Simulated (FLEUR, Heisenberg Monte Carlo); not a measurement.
# Anisotropy, exchange couplings, spiral energies and Dzyaloshinskii–Moriya interaction of 1 ML Fe on Os(0001), fcc site, 1 substrate layers with FLEUR, part 2 of 3

One state of 1 ML Fe on Os(0001), fcc site, 1 substrate layers is converged without symmetry. Force theorems then give its anisotropy, exchange couplings, spiral energies and Dzyaloshinskii–Moriya interaction.

FLEUR MaX-R8.1; LDA (VWN); all-electron FLAPW film, Dirac cores, scalar-relativistic bands.

So far. Step 2 (Reference state): After 41 cycles the largest moment stands at 2.47 μB.

## 5. Cone spirals

Level of this step: LDA (VWN); all-electron FLAPW film, Dirac cores, scalar-relativistic bands, cone spirals by the force theorem (FLEUR).

A wider cone gives larger energy differences but is a harder test of the force theorem; spirals of any q fit in this cell.

All spins tilt by 30° and precess with wavevector q. The points are the irreducible ones of a 6×6×1 mesh. The k list spirals (kpts.xml, not shown) is a Γ-centred 24×24×1 mesh.

inp.xml reads:

```
<?xml version="1.0" encoding="UTF-8" standalone="no"?>
<fleurInput fleurInputVersion="0.39">
   <comment>
      FeOs
   </comment>
   <calculationSetup>
      <cutoffs Kmax="4.32" Gmax="13.0" GmaxXC="13.0" numbands="0"/>
      <scfLoop itmax="1" minDistance="0.00002" maxIterBroyd="15" imix="Anderson" alpha="0.03" precondParam="0.0" spinf="2.0" sdNocoIR="T"/>
      <coreElectrons ctail="F" frcor="F" kcrel="0" coretail_lmax="0"/>
      <xcFunctional name="vwn" relativisticCorrections="F"/>
      <magnetism jspins="2" l_noco="T" l_ss="T">
         <qss>0.0 0.0 0.0</qss>
         <mtNocoParams l_mperp="F" l_mtNocoPot="F" l_relaxSQA="F" mag_mixing_scheme="0" mix_RelaxWeightOffD="1.0" l_constrained="F" mix_constr="1.0"/>
         <sourceFreeMag l_sourceFree="F" l_scaleMag="F" mag_scale="1.0"/>
      </magnetism>
      <soc l_soc="F" theta="0.0" phi="0.0" spav="F"/>
      <expertModes spex="0" secvar="F"/>
      <geometryOptimization l_f="F" forcealpha="1.0" forcemix="BFGS" epsdisp="0.00001" epsforce="0.00001"/>
      <ldaU l_linMix="F" mixParam="0.05" spinf="1.0"/>
   </calculationSetup>
   <cell>
      <bzIntegration valenceElectrons="30.0" mode="hist" fermiSmearingEnergy="0.00293995">
         <kPointListSelection listName="spirals"/>
         <xi:include xmlns:xi="http://www.w3.org/2001/XInclude" href="kpts.xml"> </xi:include>
      </bzIntegration>
      <xi:include xmlns:xi="http://www.w3.org/2001/XInclude" href="sym.xml"> </xi:include>
      <filmLattice scale="1.0" dVac="9.49" dTilda="11.99">
         <bravaisMatrixFilm>
            <row-1>    5.1667001356448914     0.0000000143052268</row-1>
            <row-2>   -2.5833500802096001     4.4744935640505812</row-2>
         </bravaisMatrixFilm>
         <vacuumEnergyParameters vacuum="1" spinUp="-.25" spinDown="-.25"/>
         <vacuumEnergyParameters vacuum="2" spinUp="-.25" spinDown="-.25"/>
      </filmLattice>
   </cell>
   <atomSpecies>
      <species name="Osmium (Os)" element="Os" atomicNumber="76">
         <mtSphere radius="2.36" gridPoints="781" logIncrement="0.017"/>
         <atomicCutoffs lmax="8" lnonsphr="6"/>
         <electronConfig flipSpins="F">
            <coreConfig>(1s1/2) (2s1/2) (2p1/2) (2p3/2) (3s1/2) (3p1/2) (3p3/2) (4s1/2) (3d3/2) (3d5/2) (4p1/2) (4p3/2) (5s1/2) (4d3/2) (4d5/2) (4f5/2) (4f7/2)</coreConfig>
            <valenceConfig>(5p1/2) (5p3/2) (6s1/2) (5d3/2) (5d5/2)</valenceConfig>
            <stateOccupation state="(5d3/2)" spinUp="1.200000" spinDown="1.200000"/>
            <stateOccupation state="(5d5/2)" spinUp="1.800000" spinDown="1.800000"/>
         </electronConfig>
         <energyParameters s="6" p="6" d="5" f="5"/>
         <lo type="SCLO" l="1" n="5" eDeriv="0"/>
      </species>
      <species name="Iron (Fe) 2.800" element="Fe" atomicNumber="26">
         <mtSphere radius="2.36" gridPoints="781" logIncrement="0.016"/>
         <atomicCutoffs lmax="8" lnonsphr="6"/>
         <electronConfig flipSpins="F">
            <coreConfig>(1s1/2) (2s1/2) (2p1/2) (2p3/2)</coreConfig>
            <valenceConfig>(3s1/2) (3p1/2) (3p3/2) (4s1/2) (3d3/2) (3d5/2)</valenceConfig>
            <stateOccupation state="(3d3/2)" spinUp="1.4" spinDown="1.0"/>
            <stateOccupation state="(3d5/2)" spinUp="3.0" spinDown="0.6"/>
         </electronConfig>
         <energyParameters s="4" p="4" d="3" f="4"/>
         <lo type="SCLO" l="0" n="3" eDeriv="0"/>
         <lo type="SCLO" l="1" n="3" eDeriv="0"/>
      </species>
   </atomSpecies>
   <atomGroups>
      <atomGroup species="Osmium (Os)">
         <filmPos label="                   1">.0000000000 .0000000000 -1.9841285849</filmPos>
         <force calculate="T" relaxXYZ="TTT"/>
         <nocoParams  alpha="0.0" beta="0.5235988"/>
      </atomGroup>
      <atomGroup species="Iron (Fe) 2.800">
         <filmPos label="                   2">-1.000/3.000 1.000/3.000 1.9841285849</filmPos>
         <force calculate="T" relaxXYZ="TTT"/>
         <nocoParams  alpha="0.0" beta="0.5235988"/>
      </atomGroup>
   </atomGroups>
   <output dos="F" band="F" slice="F">
      <bandDOS minEnergy="-.5*Htr" maxEnergy="0.5*Htr" sigma="0.015" storeEVData="T"/>
      <plotting iplot="0" polar="F">
         <plot TwoD="T" vec1="  1.0  0.0  0.0" vec2="  0.0  1.0  0.0" vec3="  0.0  0.0  1.0" zero="  0.0  0.0 -0.5" file="plot"/>
      </plotting>
      <moessbauerParams electricFieldGradient="F" isomerShift="F" coreHyperfine="F" valenceHyperfine="F"/>
   </output>
   <forceTheorem>
      <spinSpiralDispersion>
         <q>0.00000000 0.00000000 0.00000000</q>
         <q>0.00000000 0.16666667 0.00000000</q>
         <q>0.00000000 0.33333333 0.00000000</q>
         <q>0.00000000 0.50000000 0.00000000</q>
         <q>0.16666667 0.16666667 0.00000000</q>
         <q>0.16666667 0.33333333 0.00000000</q>
         <q>0.33333333 0.33333333 0.00000000</q>
      </spinSpiralDispersion>
   </forceTheorem>
</fleurInput>
```

On the command line:

```console
OMP_NUM_THREADS=1 mpirun -n 4 fleur_MPI -warn_only > fleur.log
```

What it wrote:

```text
[banner, memory and clock lines left out]
Welcome to FLEUR        (www.flapw.de)
      MaX-Release 8.1          (www.max-centre.eu)
 qss = 0 ; not a spin-spiral!

 ========== k-point set info ==========
 Selected k-point list: spirals
 k-point list type: mesh
 0 x 0 x 0
 Number of k points: 576

 [... set-up left out ...]
 ********************************************************************
 Run finished successfully
 Stop message:
   Forcetheorem:SpinSpiralDispersion
 ********************************************************************

--- out.xml (force theorem) ---
<Forcetheorem_SSDISP qvectors="7" units="Htr">
            <Entry q="1" ev-sum="-34.6707856"/>
            <Entry q="2" ev-sum="-34.6708657"/>
            <Entry q="3" ev-sum="-34.6714717"/>
            <Entry q="4" ev-sum="-34.6715998"/>
            <Entry q="5" ev-sum="-34.6711179"/>
            <Entry q="6" ev-sum="-34.6717120"/>
            <Entry q="7" ev-sum="-34.6720373"/>
         </Forcetheorem_SSDISP>
```

The job ended after 6.9 min (4 MPI ranks of Intel Xeon Platinum 8488C (Sapphire Rapids), shared host; peak memory 1.4 GiB).

Spiral energies, by row:

```
    q1      q2  q3  band energy less that at q = 0 (meV a cell)
     0       0   0                                            0
     0  0.1667   0                                        -2.18
     0  0.3333   0                                       -18.67
     0     0.5   0                                       -22.16
0.1667  0.1667   0                                       -9.042
0.1667  0.3333   0                                       -25.21
0.3333  0.3333   0                                       -34.06
```

## 6. J_ij by Fourier transform

Energy differences over sin² of the cone give J(q); symmetry fills the mesh, and a Fourier sum gives the pairs.

J by shell of neighbours. Convention: E = -sum over ordered pairs of J e_i.e_j, unit vectors; induced moments turn with the spiral.

```
from  to  distance (Å)  count  J (meV)
 Fe2  Fe          2.73      6    -15.5
 Fe2  Fe          4.74      6     2.72
 Fe2  Fe          5.47      6    0.587
 Fe2  Fe          7.23     12   -0.124
```

Pairs that symmetry makes alike are averaged. Farther pairs are folded with their periodic images: they enter the temperatures but not the table.

Derived from these couplings:

```
distance up to which pairs are told from their periodic images                      : 8.202 Å
largest imaginary part left by the Fourier sum                                      : 1.13e-14 meV
wavevector of the mean-field order                                                  : 0.3333, 0.3333, 0 reciprocal lattice
energy of the cheapest spiral on the q mesh, over sin² of its cone, a magnetic atom : -136.2 meV
its wavevector                                                                      : 0.3333, 0.3333, 0 reciprocal lattice
ordering temperature, mean field                                                    : 524.1 K
```

## 7. Finite temperature

Classical unit spins on 24×24×1 cells (576 spins), 42 couplings a spin. Heat-bath moves, cooled from random spins, 300 sweeps to settle and 800 measured at each temperature, averaged over 4 runs.

Wall time 6.8 s (4 threads).

```
T (K)  net moment  heat capacity (k_B a spin)
 78.6        0.01                        1.07
  105        0.01                        1.14
  131        0.01                        1.08
  157        0.01                        1.24
  183        0.02                        1.23
  210        0.02                        1.44
  236        0.02                        1.82
  262        0.02                        1.97
  288        0.02                        1.62
  314        0.02                        1.33
  341        0.02                        0.98
  367        0.02                        0.81
  393        0.02                        0.71
  419        0.02                        0.59
  446        0.02                        0.54
  472        0.02                        0.47
  498        0.03                        0.43
  524        0.03                        0.36
  550        0.03                        0.35
```

The cooled spins do not end in the run's own pattern, so only the heat capacity marks where order grows.

## 8. Spirals along a path, cone 90°

A path through the zone shows where the energy has its minimum.

The k list path (kpts.xml, not shown) is a Γ-centred 20×20×1 mesh.

Edit inp.xml of step 5 so:

```diff
@@ -22,3 +22,3 @@
       <bzIntegration valenceElectrons="30.0" mode="hist" fermiSmearingEnergy="0.00293995">
-         <kPointListSelection listName="spirals"/>
+         <kPointListSelection listName="path"/>
          <xi:include xmlns:xi="http://www.w3.org/2001/XInclude" href="kpts.xml"> </xi:include>
@@ -66,3 +66,3 @@
          <force calculate="T" relaxXYZ="TTT"/>
-         <nocoParams  alpha="0.0" beta="0.5235988"/>
+         <nocoParams  alpha="0.0" beta="1.5707963"/>
       </atomGroup>
@@ -71,3 +71,3 @@
          <force calculate="T" relaxXYZ="TTT"/>
-         <nocoParams  alpha="0.0" beta="0.5235988"/>
+         <nocoParams  alpha="0.0" beta="1.5707963"/>
       </atomGroup>
@@ -84,8 +84,11 @@
          <q>0.00000000 0.00000000 0.00000000</q>
-         <q>0.00000000 0.16666667 0.00000000</q>
-         <q>0.00000000 0.33333333 0.00000000</q>
-         <q>0.00000000 0.50000000 0.00000000</q>
-         <q>0.16666667 0.16666667 0.00000000</q>
-         <q>0.16666667 0.33333333 0.00000000</q>
-         <q>0.33333333 0.33333333 0.00000000</q>
+         <q>0.16666667 -0.00000000 0.00000000</q>
+         <q>0.33333334 -0.00000000 0.00000000</q>
+         <q>0.50000000 -0.00000001 0.00000000</q>
+         <q>0.44444445 0.11111110 0.00000000</q>
+         <q>0.38888889 0.22222221 0.00000000</q>
+         <q>0.33333334 0.33333332 0.00000000</q>
+         <q>0.22222222 0.22222222 0.00000000</q>
+         <q>0.11111111 0.11111111 0.00000000</q>
+         <q>0.00000000 0.00000000 0.00000000</q>
       </spinSpiralDispersion>
```

What it wrote:

```text
[banner, memory and clock lines left out]
Welcome to FLEUR        (www.flapw.de)
      MaX-Release 8.1          (www.max-centre.eu)
 qss = 0 ; not a spin-spiral!

 ========== k-point set info ==========
 Selected k-point list: path
 k-point list type: mesh
 0 x 0 x 0
 Number of k points: 400

 [... set-up left out ...]
 ********************************************************************
 Run finished successfully
 Stop message:
   Forcetheorem:SpinSpiralDispersion
 ********************************************************************

--- out.xml (force theorem) ---
<Forcetheorem_SSDISP qvectors="10" units="Htr">
            <Entry q="1" ev-sum="-34.6703826"/>
            <Entry q="2" ev-sum="-34.6709093"/>
            <Entry q="3" ev-sum="-34.6734958"/>
            <Entry q="4" ev-sum="-34.6743661"/>
            <Entry q="5" ev-sum="-34.6744595"/>
            <Entry q="6" ev-sum="-34.6751684"/>
            <Entry q="7" ev-sum="-34.6751673"/>
            <Entry q="8" ev-sum="-34.6745470"/>
            <Entry q="9" ev-sum="-34.6714184"/>
            <Entry q="10" ev-sum="-34.6703826"/>
         </Forcetheorem_SSDISP>
```

Elapsed: 6.6 min, on 4 MPI ranks; peak memory 1.1 GiB.

## 9. Spiral dispersion

Wavevectors, in fractions of the reciprocal vectors: (0, 0, 0); (0.167, 0, 0); (0.333, 0, 0); (0.5, 0, 0); (0.444, 0.111, 0); (0.389, 0.222, 0); (0.333, 0.333, 0); (0.222, 0.222, 0); (0.111, 0.111, 0); (0, 0, 0). Straight legs join the named points.

Table of energy less that at q = 0, over sin^2 of the cone, cone 90 degrees by path:

```
path (Å⁻¹)  energy less that at q = 0, over sin^2 of the cone, cone 90 degrees (meV a magnetic atom)
      0.00                                                                                         0
      0.44                                                                                     -14.3
      0.88                                                                                     -84.7
      1.33                                                                                      -108
      1.58                                                                                      -111
      1.84                                                                                      -130
      2.09                                                                                      -130
      2.60                                                                                      -113
      3.11                                                                                     -28.2
      3.62                                                                                         0
```

## 10. Dzyaloshinskii–Moriya interaction

Without an inversion centre the two senses of rotation can differ in energy; q and −q test that.

Flat spirals are solved without spin–orbit coupling, which is then added to first order for three rotation axes. The k list dmi (kpts.xml, not shown) is a Γ-centred 20×20×1 mesh.

Edit inp.xml of step 8 so:

```diff
@@ -15,3 +15,3 @@
       </magnetism>
-      <soc l_soc="F" theta="0.0" phi="0.0" spav="F"/>
+      <soc l_soc="F" theta="0.0" phi="0.0" spav="T"/>
       <expertModes spex="0" secvar="F"/>
@@ -22,3 +22,3 @@
       <bzIntegration valenceElectrons="30.0" mode="hist" fermiSmearingEnergy="0.00293995">
-         <kPointListSelection listName="path"/>
+         <kPointListSelection listName="dmi"/>
          <xi:include xmlns:xi="http://www.w3.org/2001/XInclude" href="kpts.xml"> </xi:include>
@@ -82,5 +82,7 @@
    <forceTheorem>
-      <spinSpiralDispersion>
+      <DMI theta="0.0 1.5707963 1.5707963" phi="0.0 0.0 1.5707963">
+      <qVectors>
          <q>0.00000000 0.00000000 0.00000000</q>
          <q>0.16666667 -0.00000000 0.00000000</q>
+         <q>-0.16666667 0.00000000 -0.00000000</q>
          <q>0.33333334 -0.00000000 0.00000000</q>
@@ -91,5 +93,4 @@
          <q>0.22222222 0.22222222 0.00000000</q>
-         <q>0.11111111 0.11111111 0.00000000</q>
-         <q>0.00000000 0.00000000 0.00000000</q>
-      </spinSpiralDispersion>
+      </qVectors>
+      </DMI>
    </forceTheorem>
```

What it wrote:

```text
[banner, memory and clock lines left out]
Welcome to FLEUR        (www.flapw.de)
      MaX-Release 8.1          (www.max-centre.eu)
 qss = 0 ; not a spin-spiral!

 ========== k-point set info ==========
 Selected k-point list: dmi
 k-point list type: mesh
 0 x 0 x 0
 Number of k points: 400

 [... set-up left out ...]
 ********************************************************************
 Run finished successfully
 Stop message:
   Forcetheorem DMI
 ********************************************************************

--- out.xml (force theorem) ---
<Forcetheorem_DMI qPoints="9" ef="1" Angles="3" units="Htr">
            <Entry q="1" ef-shift="0.00000" ev-sum="-34.67037818"/>
            <allAtoms q="1" ef-shift="0.00000" theta="0.00000000" phi="3.14159265" H_so="0.00000000"/>
            <allAtoms q="1" ef-shift="0.00000" theta="-1.57079630" phi="3.14159265" H_so="0.00000000"/>
            <allAtoms q="1" ef-shift="0.00000" theta="-1.57079630" phi="4.71238895" H_so="0.00000000"/>
            <Entry q="2" ef-shift="0.00000" ev-sum="-34.67089842"/>
            <allAtoms q="2" ef-shift="0.00000" theta="0.00000000" phi="3.14159265" H_so="0.00000000"/>
            <allAtoms q="2" ef-shift="0.00000" theta="-1.57079630" phi="3.14159265" H_so="0.00030881"/>
            <allAtoms q="2" ef-shift="0.00000" theta="-1.57079630" phi="4.71238895" H_so="-0.00053487"/>
            <Entry q="3" ef-shift="0.00000" ev-sum="-34.67089842"/>
            <allAtoms q="3" ef-shift="0.00000" theta="0.00000000" phi="3.14159265" H_so="0.00000000"/>
            <allAtoms q="3" ef-shift="0.00000" theta="-1.57079630" phi="3.14159265" H_so="-0.00030881"/>
            <allAtoms q="3" ef-shift="0.00000" theta="-1.57079630" phi="4.71238895" H_so="0.00053487"/>
            <Entry q="4" ef-shift="0.00000" ev-sum="-34.67348765"/>
            <allAtoms q="4" ef-shift="0.00000" theta="0.00000000" phi="3.14159265" H_so="0.00000000"/>
            <allAtoms q="4" ef-shift="0.00000" theta="-1.57079630" phi="3.14159265" H_so="0.00021797"/>
            <allAtoms q="4" ef-shift="0.00000" theta="-1.57079630" phi="4.71238895" H_so="-0.00037753"/>
            <Entry q="5" ef-shift="0.00000" ev-sum="-34.67436802"/>
            <allAtoms q="5" ef-shift="0.00000" theta="0.00000000" phi="3.14159265" H_so="0.00000000"/>
            <allAtoms q="5" ef-shift="0.00000" theta="-1.57079630" phi="3.14159265" H_so="0.00000345"/>
            <allAtoms q="5" ef-shift="0.00000" theta="-1.57079630" phi="4.71238895" H_so="-0.00000598"/>
            <Entry q="6" ef-shift="0.00000" ev-sum="-34.67455143"/>
            <allAtoms q="6" ef-shift="0.00000" theta="0.00000000" phi="3.14159265" H_so="-0.00008774"/>
            <allAtoms q="6" ef-shift="0.00000" theta="-1.57079630" phi="3.14159265" H_so="0.00009552"/>
            <allAtoms q="6" ef-shift="0.00000" theta="-1.57079630" phi="4.71238895" H_so="0.00004705"/>
            <Entry q="7" ef-shift="0.00000" ev-sum="-34.67527225"/>
            <allAtoms q="7" ef-shift="0.00000" theta="0.00000000" phi="3.14159265" H_so="-0.00009777"/>
            <allAtoms q="7" ef-shift="0.00000" theta="-1.57079630" phi="3.14159265" H_so="0.00014464"/>
            <allAtoms q="7" ef-shift="0.00000" theta="-1.57079630" phi="4.71238895" H_so="0.00007837"/>
            <Entry q="8" ef-shift="0.00000" ev-sum="-34.67526542"/>
            <allAtoms q="8" ef-shift="0.00000" theta="0.00000000" phi="3.14159265" H_so="-0.00009232"/>
            <allAtoms q="8" ef-shift="0.00000" theta="-1.57079630" phi="3.14159265" H_so="-0.00000042"/>
            <allAtoms q="8" ef-shift="0.00000" theta="-1.57079630" phi="4.71238895" H_so="0.00000024"/>
            <Entry q="9" ef-shift="0.00000" ev-sum="-34.67453801"/>
            <allAtoms q="9" ef-shift="0.00000" theta="0.00000000" phi="3.14159265" H_so="0.00000536"/>
            <allAtoms q="9" ef-shift="0.00000" theta="-1.57079630" phi="3.14159265" H_so="0.00042009"/>
            <allAtoms q="9" ef-shift="0.00000" theta="-1.57079630" phi="4.71238895" H_so="-0.00024254"/>
         </Forcetheorem_DMI>
```

Elapsed: 6.2 min, on 4 MPI ranks; peak memory 1.1 GiB; 25 min of CPU time.

First order in the spin-orbit coupling, flat spirals. Spin orbit energy of spirals, by row:

```
     q1      q2  q3  qx (Å⁻¹)       qy  qz  rotation axis z (meV a cell)    axis x    axis y
      0       0   0         0        0   0                             0         0         0
 0.1667       0   0     0.383   0.2211   0                             0     8.403    -14.55
-0.1667       0   0    -0.383  -0.2211   0                             0    -8.403     14.55
 0.3333       0   0     0.766   0.4423   0                             0     5.931    -10.27
    0.5       0   0     1.149   0.6634   0                             0   0.09388   -0.1627
 0.4444  0.1111   0     1.021   0.8845   0                        -2.388     2.599      1.28
 0.3889  0.2222   0    0.8937    1.106   0                         -2.66     3.936     2.133
 0.3333  0.3333   0     0.766    1.327   0                        -2.512  -0.01143  0.006531
 0.2222  0.2222   0    0.5107   0.8845   0                        0.1459     11.43      -6.6
```

Parts of the atoms at the smallest wavevector:

```
atom  rotation axis z (meV)    axis x  axis y
 Os1                      0     8.502  -14.73
 Fe2                      0  -0.09905  0.1717
```

(Part 2 of 3 ends here.)

[Logs and program files are shortened in this print: banners, set-up blocks, solver, clock and traceback lines can be left out without a mark of their own.]

[Logs are printed without paths, hosts, clocks, repeated set-up lines and the standing remarks that a program may print on its own settings, such as how far it seeks lower states.]

[Hosts, paths, dates, database ids (printed as entryN), source tags and the programs' standing remarks are cut or masked in the printed files.]

[Where a cell is said to come from a database of computed structures, the database is the Materials Project.]
